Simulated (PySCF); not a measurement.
Caution: the restricted solution is unstable towards spin-unrestricted or complex orbitals, so a lower solution exists.

# [Mn(F)3] (charge 0, multiplicity 1)

All values below come from TPSSh-D3(BJ)/def2-TZVP // TPSS-D3(BJ)/def2-SVP (PySCF 2.14.0).

```yaml
HOMO: -7.09 eV
dipole_moment: 0.254 e·Å
LUMO: -5.09 eV
HOMO–LUMO gap: 2.00 eV
mean_distance_from_the_central_atom_to_its_bonded_neighbours: 1.710 Å
coordination_number: 3
charge on the central atom (Mulliken): 1.33 e
charge on the central atom (meta-Löwdin): 1.50 e
total_energy: -1450.6915 Ha
cost: around 7 core-minutes (rough)
```

Bonded distances (Å): Mn1–F2 1.714, Mn1–F3 1.708, Mn1–F4 1.708. Bond angles (°): F2–Mn1–F3 122.1, F2–Mn1–F4 122.2, F3–Mn1–F4 111.8.
